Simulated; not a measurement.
**Mg on Ir(111): change of the work function**

How does Mg on the fcc site change the work function of Ir(111) as the layer fills?

Program: an electronic-structure code. Level of theory: plane-wave DFT, PBE, built-in PAW. Results are calculated unless marked as measured.

### 1. Set-up

The cell holds 4 atoms: 4 Ir. Cell: a = 2.715 Å, b = 2.715 Å, c = 24.651 Å, α = 90.0°, β = 90.0°, γ = 60.0°. Vacuum lies along c.

### 2. The clean slab

The bare slab comes first, as the zero from which every change is counted. The two lowest layers are held at bulk places and the upper ones relax. The dipole correction removes the false field that a one-sided slab makes across the periodic vacuum, so each face gets a flat vacuum level of its own.

Contents of input.yaml:

```yaml
crystal:
  lattice:
    - [2.7152900398, 0.0, 0.0]
    - [1.3576450199, 2.3515101531, 0.0]
    - [0.0, 0.0, 24.6510751011]
  atoms:
    - { symbol: Ir, position: [0.0, 0.0, 0.3650956383] }
    - { symbol: Ir, position: [0.3333333333, 0.3333333333, 0.4550318794] }
    - { symbol: Ir, position: [0.6666666667, 0.6666666667, 0.5449681206] }
    - { symbol: Ir, position: [0.0, 0.0, 0.6349043617] }
kpoints:
  mp_grid: { grid: [12, 12, 1] }
hamiltonian:
  xc: pbe
scf:
  occupations: { method: fermi_dirac, width: 0.1 }
  convergence: { dr2_threshold: 1.0e-08 }
efield:
  axis: 3
  dipole_correction: true
  ramp_position: 0.97
  ramp_width: 0.06
relax:
  f_tol: 0.02
  max_steps: 60
  constraints: [{ sites: [0, 1] }]
output:
  write_potential: true
  write_density: true
  volumetric_format: npy
```

Launch:

```sh
dft run input.yaml --threads 4 --pin off --max-ram 16384MiB --backend cpu --events-out ev --progress --plain --runs-dir out
```

Numbers of over 12 decimals in the logs are rounded to 6 here.

Output:

```text
Engine: dft, aarch64-unknown-linux-gnu
Pseudopotentials: kind: paw
Pseudopotential: Ir, paw, valence charge 17, recommended cutoff 420 eV (normal), Ir.paw
Functional definition: PBE
  parameter kappa = 0.804
  parameter beta = 0.066725
  exchange = pbe_x(kappa = kappa, mu = beta*pi^2/3)
  correlation = pbe_c(beta = beta)
Crystal: 4 atoms, lattice volume = 157.398 Å³
Basis set: ecut = 420 eV, 3101 PW (Γ), exchange–correlation on 40×40×360 points (8 copies of the dense FFT grid, shifted against one another)
Bands: 41, of which v1, the nominal top of the filled ones, is band 34 counted from 1 (33 counted from 0)
Symmetry: 6 space group operations
k-points: 19 of 144 (time reversal used)
Non-local potential: Ir, projectors of the file, l = 0: 3, l = 1: 2, l = 2: 2, l = 3: 1
PAW form: soft (Blöchl's): semilocal exchange-correlation on the pseudo side does not see the compensation charge
PAW one-centre angular grid: Ir, 590 points (default); XC on 64 Gauss nodes
Initial density: superposition of atomic densities (neutral atoms: chi_scale 0, normalization atom), corrected by the library's trained network
Initial wavefunctions: pseudopotential atomic-orbital guess
Functional: x = pbe(κ = 0.804, μ = 0.219515), c = pbe(β = 0.066725)
SCF iter   1: F=—  HF=-47739.534662 eV  |F-HF|=—  |Δ(HF+E_count)|=         —  Δρ=6.19e-3  dr2=3.30e-1  ethr=1.77e-3  p=0.000 e·Å  D=9.34e-15 V/Å  ΔV_dip=-0.00 eV  dr2_dipole=3.62e-7  V_vac-E_F(+/−)=5.19/5.19 eV  ⟨swp⟩=7.8  Hψ=3557  notcnv=0  defer=2
efield: sawtooth ramp at fractional position 0.9700 (set: `efield.ramp_position`, or a place that a band, a saddle search or an elastic batch's reference lends), width 0.0600; the density the first Hamiltonian is built on has a dipole p = 0.000 e·Å; the dipole correction subtracts the counter field D = 9.34e-15 V/Å, which shifts the + side's vacuum level by -0.00 eV against the − side's; the planar-averaged density in the ramp window peaks in size at 1.1e-5 e/Å³
preconditioner: auto → LDOS  [metal: Δε(μ)=0.097 eV  Ē_g=6.266 eV  σ=0.100 eV  W_gap=0.23  n_scr=18 (ndim 8)  ℏωp=17.8 eV  f_vac=0.579  D(μ)=3.93/eV (n_scr^D=16)  β→1.0]
SCF iter   2: F=—  HF=-47739.532903 eV  |F-HF|=—  |Δ(HF+E_count)|=   1.76e-3  Δρ=2.42e-3  dr2=2.91e-2  ethr=4.85e-4  p=-0.000 e·Å  D=-4.09e-5 V/Å  ΔV_dip=0.00 eV  dr2_dipole=6.08e-7  V_vac-E_F(+/−)=5.47/5.47 eV  ⟨swp⟩=1.8  Hψ=981  notcnv=0  defer=3
SCF iter   3: F=—  HF=-47739.530415 eV  |F-HF|=—  |Δ(HF+E_count)|=   2.49e-3  Δρ=5.42e-4  dr2=4.60e-4  ethr=4.28e-5  p=-0.000 e·Å  D=-3.23e-6 V/Å  ΔV_dip=0.00 eV  dr2_dipole=1.63e-8  V_vac-E_F(+/−)=5.48/5.48 eV  ⟨swp⟩=1.8  Hψ=1050  notcnv=0  defer=3
SCF iter   4: F=—  HF=-47739.530408 eV  |F-HF|=—  |Δ(HF+E_count)|=   6.62e-6  Δρ=1.07e-4  dr2=1.71e-5  ethr=6.77e-7  p=-0.000 e·Å  D=-2.54e-6 V/Å  ΔV_dip=0.00 eV  dr2_dipole=5.97e-10  V_vac-E_F(+/−)=5.49/5.48 eV  ⟨swp⟩=2.5  Hψ=1492  notcnv=0  defer=3
SCF iter   5: F=—  HF=-47739.530409 eV  |F-HF|=—  |Δ(HF+E_count)|=   4.11e-8  Δρ=3.97e-5  dr2=2.38e-6  ethr=2.51e-8  p=-0.000 e·Å  D=-6.64e-7 V/Å  ΔV_dip=0.00 eV  dr2_dipole=1.81e-10  V_vac-E_F(+/−)=5.49/5.49 eV  ⟨swp⟩=3.4  Hψ=1824  notcnv=0  defer=3
SCF iter   6: F=—  HF=-47739.530404 eV  |F-HF|=—  |Δ(HF+E_count)|=   4.32e-6  Δρ=1.67e-5  dr2=6.18e-7  ethr=3.51e-9  p=-0.000 e·Å  D=-9.94e-7 V/Å  ΔV_dip=0.00 eV  dr2_dipole=8.41e-11  V_vac-E_F(+/−)=5.49/5.49 eV  ⟨swp⟩=2.4  Hψ=1311  notcnv=0  defer=3
SCF iter   7: F=—  HF=-47739.530405 eV  |F-HF|=—  |Δ(HF+E_count)|=   3.13e-7  Δρ=3.98e-6  dr2=5.26e-8  ethr=9.08e-10  p=-0.000 e·Å  D=-2.22e-7 V/Å  ΔV_dip=0.00 eV  dr2_dipole=2.79e-12  V_vac-E_F(+/−)=5.49/5.49 eV  ⟨swp⟩=2.8  Hψ=1526  notcnv=0  defer=3
SCF iter   8: F=-47739.530405 eV  HF=-47739.530405 eV  |F-HF|=7.63e-9  |Δ(HF+E_count)|=   1.76e-8  Δρ=1.09e-6  dr2=3.19e-9  ethr=1.47e-11  p=-0.000 e·Å  D=-3.88e-8 V/Å  ΔV_dip=0.00 eV  dr2_dipole=1.15e-14  V_vac-E_F(+/−)=5.49/5.49 eV  ⟨swp⟩=11.1  Hψ=6015  notcnv=0
SCF 1 converged in 8 iterations: F = -47739.530405 eV  dr2 = 3.19e-9
  greatest PAW one-centre occupation: 1.000 electrons in one spin orbital (limit 2), on the Ir atom at site 1 (counted from 0), in its partial waves of l = 0
relax step   1: F+E_penalty+E_count = -47739.53040454 eV  Δ(F+E_penalty+E_count) = +0.000e0 eV  max|allowed force component| = 1.352e-1 eV/Å  Δτ_max = 0.0000 Å  (8 SCF iters, accepted)
Initial density: handed on by an earlier stage of this run
Initial wavefunctions: those handed on with the density
iter 1 solved again at ethr=1.27e-4 eV; its pass at ethr=3.10e-3 eV (dr2=8.61e-2 eV) is discarded
SCF iter   1: F=—  HF=-47739.531032 eV  |F-HF|=—  |Δ(HF+E_count)|=         —  Δρ=2.46e-3  dr2=7.87e-2  ethr=1.27e-4  p=-0.000 e·Å  D=-3.38e-7 V/Å  ΔV_dip=0.00 eV  dr2_dipole=3.17e-2  V_vac-E_F(+/−)=5.48/5.48 eV  ⟨swp⟩=1.9  Hψ=2300  notcnv=0  defer=5
efield: sawtooth ramp at fractional position 0.9700 (set: `efield.ramp_position`, or a place that a band, a saddle search or an elastic batch's reference lends), width 0.0600; the density the first Hamiltonian is built on has a dipole p = -0.000 e·Å; the dipole correction subtracts the counter field D = -3.38e-7 V/Å, which shifts the + side's vacuum level by +0.00 eV against the − side's; the planar-averaged density in the ramp window peaks in size at 2.8e-6 e/Å³
preconditioner: auto → LDOS  [metal: Δε(μ)=0.080 eV  Ē_g=6.312 eV  σ=0.100 eV  W_gap=0.19  n_scr=18 (ndim 8)  ℏωp=17.8 eV  f_vac=0.582  D(μ)=3.84/eV (n_scr^D=16)  β→1.0]
SCF iter   2: F=—  HF=-47739.530295 eV  |F-HF|=—  |Δ(HF+E_count)|=   7.36e-4  Δρ=1.06e-3  dr2=4.86e-3  ethr=1.16e-4  p=0.002 e·Å  D=2.34e-3 V/Å  ΔV_dip=-0.06 eV  dr2_dipole=1.15e-3  V_vac-E_F(+/−)=5.44/5.50 eV  ⟨swp⟩=2.0  Hψ=965  notcnv=0  defer=5
SCF iter   3: F=—  HF=-47739.529492 eV  |F-HF|=—  |Δ(HF+E_count)|=   8.04e-4  Δρ=4.91e-4  dr2=1.58e-3  ethr=7.15e-6  p=0.000 e·Å  D=5.10e-4 V/Å  ΔV_dip=-0.01 eV  dr2_dipole=1.15e-5  V_vac-E_F(+/−)=5.48/5.49 eV  ⟨swp⟩=3.0  Hψ=1497  notcnv=0  defer=5
SCF iter   4: F=—  HF=-47739.529184 eV  |F-HF|=—  |Δ(HF+E_count)|=   3.08e-4  Δρ=7.79e-5  dr2=1.08e-5  ethr=2.32e-6  p=0.001 e·Å  D=9.35e-4 V/Å  ΔV_dip=-0.02 eV  dr2_dipole=1.05e-6  V_vac-E_F(+/−)=5.47/5.49 eV  ⟨swp⟩=2.2  Hψ=1153  notcnv=0  defer=5
SCF iter   5: F=—  HF=-47739.529177 eV  |F-HF|=—  |Δ(HF+E_count)|=   7.14e-6  Δρ=3.71e-5  dr2=3.99e-6  ethr=1.59e-8  p=0.001 e·Å  D=8.37e-4 V/Å  ΔV_dip=-0.02 eV  dr2_dipole=1.40e-8  V_vac-E_F(+/−)=5.47/5.50 eV  ⟨swp⟩=2.9  Hψ=1583  notcnv=0  defer=5
SCF iter   6: F=—  HF=-47739.529168 eV  |F-HF|=—  |Δ(HF+E_count)|=   8.34e-6  Δρ=9.86e-6  dr2=2.12e-7  ethr=5.87e-9  p=0.001 e·Å  D=7.52e-4 V/Å  ΔV_dip=-0.02 eV  dr2_dipole=6.16e-9  V_vac-E_F(+/−)=5.48/5.49 eV  ⟨swp⟩=2.2  Hψ=1200  notcnv=0  defer=5
SCF iter   7: F=—  HF=-47739.529168 eV  |F-HF|=—  |Δ(HF+E_count)|=   2.30e-7  Δρ=4.00e-6  dr2=3.19e-8  ethr=3.11e-10  p=0.001 e·Å  D=7.21e-4 V/Å  ΔV_dip=-0.02 eV  dr2_dipole=6.66e-9  V_vac-E_F(+/−)=5.48/5.49 eV  ⟨swp⟩=3.1  Hψ=1431  notcnv=0  defer=5
SCF iter   8: F=-47739.529169 eV  HF=-47739.529169 eV  |F-HF|=8.45e-9  |Δ(HF+E_count)|=   8.39e-8  Δρ=1.08e-6  dr2=2.71e-9  ethr=1.47e-11  p=0.001 e·Å  D=7.05e-4 V/Å  ΔV_dip=-0.02 eV  dr2_dipole=3.01e-10  V_vac-E_F(+/−)=5.48/5.49 eV  ⟨swp⟩=11.2  Hψ=5954  notcnv=0
SCF 2 converged in 8 iterations: F = -47739.529169 eV  dr2 = 2.71e-9
  greatest PAW one-centre occupation: 1.000 electrons in one spin orbital (limit 2), on the Ir atom at site 2 (counted from 0), in its partial waves of l = 0
relax step   2: F+E_penalty+E_count = -47739.52916854 eV  Δ(F+E_penalty+E_count) = +1.236e-3 eV  max|allowed force component| = 2.063e-1 eV/Å  Δτ_max = 0.0402 Å  (8 SCF iters, rejected (line search))
SCF iter   1: F=—  HF=-47739.532187 eV  |F-HF|=—  |Δ(HF+E_count)|=         —  Δρ=1.53e-3  dr2=2.86e-2  ethr=4.36e-4  p=0.001 e·Å  D=7.05e-4 V/Å  ΔV_dip=-0.02 eV  dr2_dipole=1.13e-2  V_vac-E_F(+/−)=5.48/5.50 eV  ⟨swp⟩=2.7  Hψ=1390  notcnv=0  defer=5
efield: sawtooth ramp at fractional position 0.9700 (set: `efield.ramp_position`, or a place that a band, a saddle search or an elastic batch's reference lends), width 0.0600; the density the first Hamiltonian is built on has a dipole p = 0.001 e·Å; the dipole correction subtracts the counter field D = 7.05e-4 V/Å, which shifts the + side's vacuum level by -0.02 eV against the − side's; the planar-averaged density in the ramp window peaks in size at 2.3e-6 e/Å³
preconditioner: auto → LDOS  [metal: Δε(μ)=0.082 eV  Ē_g=6.284 eV  σ=0.100 eV  W_gap=0.20  n_scr=18 (ndim 8)  ℏωp=17.8 eV  f_vac=0.581  D(μ)=3.88/eV (n_scr^D=16)  β→1.0]
SCF iter   2: F=—  HF=-47739.531721 eV  |F-HF|=—  |Δ(HF+E_count)|=   4.67e-4  Δρ=6.52e-4  dr2=1.43e-3  ethr=4.20e-5  p=-0.000 e·Å  D=-4.32e-4 V/Å  ΔV_dip=0.01 eV  dr2_dipole=2.25e-4  V_vac-E_F(+/−)=5.50/5.49 eV  ⟨swp⟩=2.1  Hψ=1154  notcnv=0  defer=5
SCF iter   3: F=—  HF=-47739.531476 eV  |F-HF|=—  |Δ(HF+E_count)|=   2.44e-4  Δρ=3.15e-4  dr2=6.21e-4  ethr=2.10e-6  p=0.000 e·Å  D=4.60e-4 V/Å  ΔV_dip=-0.01 eV  dr2_dipole=3.40e-6  V_vac-E_F(+/−)=5.48/5.49 eV  ⟨swp⟩=2.9  Hψ=1511  notcnv=0  defer=5
SCF iter   4: F=—  HF=-47739.531352 eV  |F-HF|=—  |Δ(HF+E_count)|=   1.24e-4  Δρ=4.39e-5  dr2=3.31e-6  ethr=9.13e-7  p=0.000 e·Å  D=1.92e-4 V/Å  ΔV_dip=-0.00 eV  dr2_dipole=7.79e-8  V_vac-E_F(+/−)=5.49/5.49 eV  ⟨swp⟩=2.1  Hψ=1153  notcnv=0  defer=5
SCF iter   5: F=—  HF=-47739.531341 eV  |F-HF|=—  |Δ(HF+E_count)|=   1.07e-5  Δρ=2.02e-5  dr2=1.03e-6  ethr=4.87e-9  p=0.000 e·Å  D=2.40e-4 V/Å  ΔV_dip=-0.01 eV  dr2_dipole=6.27e-9  V_vac-E_F(+/−)=5.49/5.49 eV  ⟨swp⟩=3.1  Hψ=1636  notcnv=0  defer=5
SCF iter   6: F=—  HF=-47739.531341 eV  |F-HF|=—  |Δ(HF+E_count)|=   3.79e-7  Δρ=8.03e-6  dr2=1.31e-7  ethr=1.52e-9  p=0.000 e·Å  D=2.78e-4 V/Å  ΔV_dip=-0.01 eV  dr2_dipole=2.79e-9  V_vac-E_F(+/−)=5.49/5.49 eV  ⟨swp⟩=2.2  Hψ=1171  notcnv=0  defer=5
SCF iter   7: F=—  HF=-47739.531342 eV  |F-HF|=—  |Δ(HF+E_count)|=   1.54e-7  Δρ=2.33e-6  dr2=1.11e-8  ethr=1.93e-10  p=0.000 e·Å  D=2.91e-4 V/Å  ΔV_dip=-0.01 eV  dr2_dipole=3.45e-9  V_vac-E_F(+/−)=5.49/5.49 eV  ⟨swp⟩=2.3  Hψ=1199  notcnv=0  defer=5
SCF iter   8: F=-47739.531342 eV  HF=-47739.531342 eV  |F-HF|=4.76e-9  |Δ(HF+E_count)|=   3.00e-8  Δρ=5.88e-7  dr2=7.07e-10  ethr=1.47e-11  p=0.000 e·Å  D=2.99e-4 V/Å  ΔV_dip=-0.01 eV  dr2_dipole=3.66e-11  V_vac-E_F(+/−)=5.49/5.49 eV  ⟨swp⟩=10.5  Hψ=5643  notcnv=0
SCF 3 converged in 8 iterations: F = -47739.531342 eV  dr2 = 7.07e-10
relax step   3: F+E_penalty+E_count = -47739.53134163 eV  Δ(F+E_penalty+E_count) = -9.371e-4 eV  max|allowed force component| = 2.789e-3 eV/Å  Δτ_max = 0.0158 Å  (8 SCF iters, accepted)
NSCF: frozen V_eff on 19 k-points
the band table was solved once a step of the walk had ended and its energy, with any forces and stress, was formed, with the checks that follow a solve (3881 applications of the Hamiltonian). They found nothing against the state; the energy, forces and stress were not computed again (output.eigenvalues in the input reference)
WARN: The output density's exchange-correlation potential varies sharply where the density is thin. Do not read a vacuum level from v_tot or v_xc, or from such a field of the output density. On a cell that repeats whose density bears no net charge and no dipole along the vacuum's axis use v_es (v_loc + v_h of the components); under efield.dipole_correction with no amplitude use v_es + v_field, which holds any externa [...]
SCF converged after 8 iterations
Free energy (F): -47739.531342 eV
Harris-Foulkes:  -47739.531342 eV  (|F-HF|=4.76e-9)
Internal energy: -47739.398849 eV  (E = F + TS)
E sigma→0 (E₀):  -47739.465095 eV
Entropy (-TS):   -0.132493 eV (-33.123 meV/atom)
Fermi energy:    5.735751 eV
Dipole field:    D = 0.000308 V/Å  (p = 0.000268 e·Å, saw-weighted, corrected)
Work function:   Φ+ = 5.4864 eV   Φ− = 5.4940 eV
Levels:          The Fermi level and band energies are counted from a zero that moves with the ramp; work functions are not
--- Per-component energies (eV) ---
  E_band       = -1671.576538
  E_kinetic    = 2486.113090
  E_local      = -117421.112916  (includes V_loc(G=0)·N_el)
  E_nonlocal   = 291.629511
  E_hartree    = 57547.560114
  E_xc         = -1068.589999
  E_vxc        = -1195.849487  (∫ρ·V_xc dr)
  E_paw        = -36893.549534  (= ΣΔE_a)
  E_vpaw       = -927.471881  (= ΣTr[D̂ρ^β])
  E_aug_tail   = 0.000219  (compensation charges beyond the density's cutoff)
  E_efield     = 0.000000  (sawtooth field / dipole correction)
  E_vefield    = 0.000096  (∫n·V_field dr)
  E_ewald      = 47318.550667
  E_smearing   = -0.132493  (= −TS)
  E_closure    = -0.000000  (closes the sum)
  Σ components = -47739.531342   (vs F -47739.531342, Δ=0.00e0)
--- Forces (eV/Å), atoms counted from 1 ---
  atom   1  Ir     0.00000000    -0.00000000     0.12831674
  atom   2  Ir    -0.00000000    -0.00000000    -0.13090793
  atom   3  Ir     0.00000000     0.00000000    -0.00020093
  atom   4  Ir    -0.00000000     0.00000000     0.00278891
  max |Σ_I F_I| component: 3.21e-6 eV/Å
--- Band table (eV; the first three rows and the last of 19) ---
  k-point 0: bands = [... 30 lower, 2.8245, 4.5654, 4.5654, 4.9154, 4.9154, 5.0203, 5.8533, 5.8533, ... 3 higher]
  k-point 1: bands = [... 30 lower, 3.0292, 4.3234, 4.3914, 4.3950, 4.8764, 4.9658, 5.3069, 5.8533, ... 3 higher]
  k-point 2: bands = [... 30 lower, 3.6025, 3.6292, 3.8672, 4.2957, 4.5009, 4.9807, 5.8191, 5.8473, ... 3 higher]
  k-point 18: bands = [... 30 lower, 4.4076, 4.4245, 5.5716, 6.0441, 6.1830, 6.1849, 11.3203, 11.4245, ... 3 higher]
--- Relaxed structure (3 steps of the walk, 2 accepted, 0 SCFs on fresh bases) ---
  F+E_penalty+E_count = -47739.53134163 eV   max|allowed force component| = 2.789e-3 eV/Å
  atoms:
    - { symbol: Ir, position: [0.0, 0.0, 0.365096] }
    - { symbol: Ir, position: [0.333333, 0.333333, 0.4550318794] }
    - { symbol: Ir, position: [0.666667, 0.666667, 0.544863] }
    - { symbol: Ir, position: [-7.456012734791833e-19, 0, 0.634264] }
```

The job ended after 10 s (4 threads of Arm Neoverse V1, shared host; peak memory 0.47 GiB).

Step by step:

| step | energy less that of the first step (eV) | largest force component (eV/Å) |
| --- | --- | --- |
| 1 | 0.0000 | 0.1352 |
| 2 | 0.0012 | 0.2063 |
| 3 | -0.0009 | 0.0028 |

Relaxation step 2 was tried and not accepted.

Forces are held to the 6 operations that the run works with; a distortion that breaks them can't arise in this run.

The atoms that moved most (Å):

| atom | dx | dy | dz | length |
| --- | --- | --- | --- | --- |
| Ir4 | 0.000 | 0.000 | -0.016 | 0.016 |

This step gave:

* energy at zero smearing: -47739.4651 eV
* work function, upper face: 5.486 eV
* dipole along the normal: 2.68e-4 e·Å

Running mean over 2.217 Å of the planar mean; the ramp of the sawtooth is left out. Electron's electrostatic potential energy less the Fermi level against z:

| z (Å) | electron's electrostatic potential energy less the Fermi level (eV) |
| --- | --- |
| 3.5 | 5.49 |
| 4.0 | 5.49 |
| 4.5 | 5.49 |
| 5.0 | 5.49 |
| 5.5 | 5.47 |
| 6.0 | 5.42 |
| 6.5 | 5.19 |
| 7.0 | 4.28 |
| 7.5 | 0.793 |
| 8.0 | -5.49 |
| 8.5 | -10.8 |
| 9.0 | -12.7 |
| 9.5 | -13.1 |
| 10.0 | -13.3 |
| 10.5 | -13.4 |
| 11.0 | -13.5 |
| 11.5 | -13.6 |
| 12.0 | -13.6 |
| 12.5 | -13.6 |
| 13.0 | -13.6 |
| 13.5 | -13.6 |
| 14.0 | -13.6 |
| 14.5 | -13.5 |
| 15.0 | -13.3 |
| 15.5 | -12.9 |
| 16.0 | -11.7 |
| 16.5 | -7.22 |
| 17.0 | -0.753 |
| 17.5 | 3.68 |
| 18.0 | 5.04 |
| 18.5 | 5.38 |
| 19.0 | 5.46 |
| 19.5 | 5.48 |
| 20.0 | 5.48 |
| 20.5 | 5.49 |
| 21.0 | 5.49 |
| 21.5 | 5.49 |

The relaxation took 3 steps and lowered the energy by 9.4e-4 eV; the largest force on the free atoms ends at 0.0028 eV/Å.

The work function of the upper face is 5.49 eV.

(Part 1 of 4 ends here.)

[Logs are printed without paths, hosts, clocks, repeated set-up lines and the standing remarks that a program may print on its own settings, such as how far it seeks lower states.]

[Hosts, paths, dates, database ids (printed as entryN), source tags and the programs' standing remarks are cut or masked in the printed files.]

[Maps of the electrostatic potential energy from the program leave out the sawtooth potential of an applied field or a dipole correction, so their vacuum need not be flat; planar profiles and work functions include it.]
